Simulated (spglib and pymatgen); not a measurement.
```cif
data_K12Na4
_chemical_formula_sum 'K12 Na4'
_space_group_name_H-M_alt 'Fm-3m'
_space_group_IT_number 225
_space_group_name_Hall '-F 4 2 3'
_cell_length_a 10.14538
_cell_length_b 10.14538
_cell_length_c 10.14538
_cell_angle_alpha 90.000
_cell_angle_beta 90.000
_cell_angle_gamma 90.000
loop_
_atom_site_label
_atom_site_type_symbol
_atom_site_symmetry_multiplicity
_atom_site_Wyckoff_symbol
_atom_site_fract_x
_atom_site_fract_y
_atom_site_fract_z
_atom_site_occupancy
K1 K 8 c 0.25000 0.25000 0.25000 1
K2 K 4 b 0.50000 0.50000 0.50000 1
Na1 Na 4 a 0.00000 0.00000 0.00000 1
```

Question: Which lines does a powder of this crystal give with Fe Kα radiation (λ = 1.93735 Å)?

Answer: Simulated powder pattern, Fe Kα, λ = 1.93735 Å (kinematic, ideal powder, no thermal factors, no anomalous dispersion; the 30 strongest lines at most, above 1 %, up to 2θ = 90°):

```tsv
2θ (°)	I/Imax (%)	hkl
19.04	3.1	(111)
22.02	1.7	(200)
31.34	100	(220)
36.92	1.6	(311)
44.91	18	(400)
55.78	36	(422)
65.38	11	(440)
74.29	14	(620)
82.83	3.6	(444)
```

Structure: Materials Project mp-1184893, relaxed with DFT. Analysis: spglib and pymatgen, 0.01 Å.
